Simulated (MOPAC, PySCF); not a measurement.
The same groups moved round the core (quinoline fluoro+boryl). Isolated molecules, 0 K electronic values unless said otherwise. One relaxed conformer stands for each flexible species; it need not be the lowest. Strings in code marks are SMILES.

Quantity: electronic energy of isomers of C9H7BFN relative to `Bc1cc2ccccc2nc1F`, in kcal/mol. Semi-empirical values (MOPAC) are differences of heats of formation.

Level 1: B3LYP-D3(BJ)/def2-TZVP // B3LYP-D3(BJ)/def2-SVP (PySCF)
Level 2: SVWN5/6-31G* // B3LYP-D3(BJ)/def2-SVP (PySCF)
Level 3: frozen-core MP2/6-31G* // B3LYP-D3(BJ)/def2-SVP (PySCF)
Level 4: PM6 // B3LYP-D3(BJ)/def2-SVP (MOPAC)

```
species               level 2  level 3  level 4
--------------------  -------  -------  -------
`Bc1cc2cccnc2cc1F`       6.16     5.91    -2.16
`Bc1c(F)ccc2ncccc12`     5.33     5.31    -1.28
`Bc1ccc(F)c2ncccc12`     7.08     7.53     1.92
`Bc1ccc(F)c2cccnc12`     6.81     6.75     0.16
`Bc1cc(F)c2cccnc2c1`     7.51     6.03    -0.29
`Bc1c(F)ccc2cccnc12`     7.06     6.97    -0.56
`Bc1cc2ncccc2cc1F`       6.84     5.57    -1.63
`Bc1cc(F)nc2ccccc12`     3.89     3.20     2.88
`Bc1cc(F)c2ncccc2c1`     9.37     8.59     2.02
`Bc1c(F)cnc2ccccc12`     8.96     8.73     1.64
`Bc1cc(F)cc2ncccc12`     7.11     6.53    -0.11
`Bc1cc(F)cc2cccnc12`     8.92     7.65     0.73
```

Question: What does level 1 give for each, and how far do the other levels lie from it on average?

Answer: 
- `Bc1cc2cccnc2cc1F`: 6.35
- `Bc1c(F)ccc2ncccc12`: 6.88
- `Bc1ccc(F)c2ncccc12`: 8.58
- `Bc1ccc(F)c2cccnc12`: 7.94
- `Bc1cc(F)c2cccnc2c1`: 7.66
- `Bc1c(F)ccc2cccnc12`: 8.21
- `Bc1cc2ncccc2cc1F`: 7.14
- `Bc1cc(F)nc2ccccc12`: 3.79
- `Bc1cc(F)c2ncccc2c1`: 9.43
- `Bc1c(F)cnc2ccccc12`: 10.2
- `Bc1cc(F)cc2ncccc12`: 7.47
- `Bc1cc(F)cc2cccnc12`: 9.07
Mean absolute difference from level 1, which has limits of its own, over these rows (drawn at random from the members that have all these levels): level 2 0.66 kcal/mol, level 3 1.17 kcal/mol, level 4 7.45 kcal/mol.
